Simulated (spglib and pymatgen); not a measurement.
Film: YCl, R-3m, hexagonal axes (No. 166), a = b = 3.7482 Å, c = 28.1374 Å, α = β = 90.00°, γ = 120.00°.

Substrate: ZnO, P6₃mc (No. 186), a = b = 3.2373 Å, c = 5.2221 Å, α = β = 90.00°, γ = 120.00°; face (100).

Question: Find a small coincidence cell for low-index faces of YCl on ZnO (100), and its misfit.

Answer: This is not unique; one that fits is lattice matching after Zur and McGill, cells up to 250 Å², about 3 % in length and 1 % in angle, strain as put on the film; geometry alone, chemistry at the interface ignored.

```
film face  film meshes  substrate meshes  area (Å²)  side 1 (Å)  side 2 (Å)  angle (°)  strain 1 (%)  strain 2 (%)
---------  -----------  ----------------  ---------  ----------  ----------  ---------  ------------  ------------
(001)               11                 8      135.2        6.47       21.14       81.2          -0.3          +1.3
(100)             none                 –          –           –           –          –             –             –
(110)             none                 –          –           –           –          –             –             –
(012)             none                 –          –           –           –          –             –             –
```

ZnO: The structure is the DFT-relaxed one (GGA, GGA+U or r2SCAN) of Materials Project entry mp-2133.

Structure: Materials Project mp-540884, relaxed with DFT. By spglib and pymatgen, symprec 0.01 Å.
